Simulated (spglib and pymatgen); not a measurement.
## BaRuO3 in P6₃/mmc

Space group P6₃/mmc (No. 194); a = b = 5.7815 Å, c = 9.6327 Å, α = β = 90.00°, γ = 120.00°

```json
[
 {"atom": "Ba", "site": "2c", "symmetry": "-6m2", "x": "0.3333", "y": "0.6667", "z": "0.2500"},
 {"atom": "Ba", "site": "2a", "symmetry": "-3m.", "x": "0.0000", "y": "0.0000", "z": "0.0000"},
 {"atom": "Ru", "site": "4f", "symmetry": "3m.", "x": "0.6667", "y": "0.3333", "z": "0.1127"},
 {"atom": "O", "site": "6h", "symmetry": "mm2", "x": "0.3638", "y": "0.1819", "z": "0.2500"},
 {"atom": "O", "site": "6g", "symmetry": ".2/m.", "x": "0.5000", "y": "0.5000", "z": "0.5000"}
]
```

### Question
List all atoms of the conventional cell.

### Answer
20 atoms, in fractional coordinates:

```json
[
 {"atom": "Ba", "x": "0.3333", "y": "0.6667", "z": "0.2500"},
 {"atom": "Ba", "x": "0.6667", "y": "0.3333", "z": "0.7500"},
 {"atom": "Ba", "x": "0.0000", "y": "0.0000", "z": "0.0000"},
 {"atom": "Ba", "x": "0.0000", "y": "0.0000", "z": "0.5000"},
 {"atom": "Ru", "x": "0.3333", "y": "0.6667", "z": "0.6127"},
 {"atom": "Ru", "x": "0.3333", "y": "0.6667", "z": "0.8873"},
 {"atom": "Ru", "x": "0.6667", "y": "0.3333", "z": "0.1127"},
 {"atom": "Ru", "x": "0.6667", "y": "0.3333", "z": "0.3873"},
 {"atom": "O", "x": "0.1819", "y": "0.3638", "z": "0.7500"},
 {"atom": "O", "x": "0.1819", "y": "0.8181", "z": "0.7500"},
 {"atom": "O", "x": "0.3638", "y": "0.1819", "z": "0.2500"},
 {"atom": "O", "x": "0.6362", "y": "0.8181", "z": "0.7500"},
 {"atom": "O", "x": "0.8181", "y": "0.1819", "z": "0.2500"},
 {"atom": "O", "x": "0.8181", "y": "0.6362", "z": "0.2500"},
 {"atom": "O", "x": "0.0000", "y": "0.5000", "z": "0.0000"},
 {"atom": "O", "x": "0.0000", "y": "0.5000", "z": "0.5000"},
 {"atom": "O", "x": "0.5000", "y": "0.0000", "z": "0.0000"},
 {"atom": "O", "x": "0.5000", "y": "0.0000", "z": "0.5000"},
 {"atom": "O", "x": "0.5000", "y": "0.5000", "z": "0.0000"},
 {"atom": "O", "x": "0.5000", "y": "0.5000", "z": "0.5000"}
]
```

The structure is the DFT-relaxed one (GGA, GGA+U or r2SCAN) of Materials Project entry mp-3597. By spglib and pymatgen, symprec 0.01 Å.
